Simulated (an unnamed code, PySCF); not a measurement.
Gas-phase reaction in SMILES: C=C([SiH3])COC + 6 [H][H] (H2) → 4 C (CH4) + O (H2O) + [SiH4] (SiH4)
Each molecule is optimised on its own at B3LYP-D3(BJ)/def2-TZVP (unnamed code), one conformer each, not searched for the lowest.
Geometry of the first species:
```xyz
16

C     -0.6806     1.6214     0.3121
C     -0.6244     0.3056     0.1075
Si    -2.1877    -0.7213     0.1055
C      0.6760    -0.4085    -0.1281
O      1.7711     0.4764    -0.1016
C      3.0036    -0.1730    -0.3208
H      0.2147     2.2308     0.3165
H     -1.6234     2.1272     0.4811
H     -3.3478     0.1633     0.3531
H     -2.3602    -1.4134    -1.1966
H     -2.1295    -1.7693     1.1554
H      0.8067    -1.1920     0.6362
H      0.6366    -0.9295    -1.0987
H      3.2018    -0.9282     0.4506
H      3.7818     0.5874    -0.2821
H      3.0298    -0.6629    -1.3026
```
Charge 0, spin multiplicity 1.

Wanted: energy of full hydrogenation (enthalpy at 298 K, with B3LYP-D3(BJ) rigid-rotor harmonic-oscillator terms from PySCF), in kcal/mol. Valence correlation only, unless marked. Spin-orbit coupling is left out. Non-relativistic unless marked X2C. CBS marks a two-point X^-3 extrapolation of the correlation energy; Hartree-Fock from the larger set.

| level | program | energy of full hydrogenation (kcal/mol) |
|---|---|---|
| HF/cc-pV(T+d)Z | unnamed code | -122.6 |
| RI-HF/aug-cc-pV(Q+d)Z | unnamed code | -123.2 |

What does CCSD(T)/CBS(cc-pV(T+d)Z,cc-pV(Q+d)Z) (unnamed code) give?

-105.8 kcal/mol
